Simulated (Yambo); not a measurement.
Yambo run on Sr2NCl (space group R-3m, No. 166). The wavefunctions are norm-conserving LDA (Quantum ESPRESSO, 84 Ry, no spin-orbit coupling) ones on a 4×4×4 mesh (16 occupied bands); a = b = c = 7.2086 Å, α = β = γ = 30.55°.

Yambo input:

```
rim_cut
HF_and_locXC
RandQpts= 1000000
RandGvec= 1 Ry
EXXRLvcs= 84 Ry
VXCRLvcs= 336 Ry
% QPkrange
 1 | 1 | 16 | 17 |
 7 | 7 | 16 | 17 |
%
```

k points by index: 1 = Γ, 7 = F.

Resulting energies as the program prints them:

```
#    K-point    Band    Eo [eV]    Ehf [eV]    Vxc [eV]    Vnlxc [eV]
#
    1    16    -0.210148    -3.593057    -14.99414    -18.37705
    1    17    2.204210    6.707727    -9.819128    -5.315611
    7    16    0.000000    -3.423366    -15.28026    -18.70363
    7    17    1.642933    6.291520    -9.429190    -4.780602
```
Exchange alone, without screening.

Geometry relaxed with LDA.
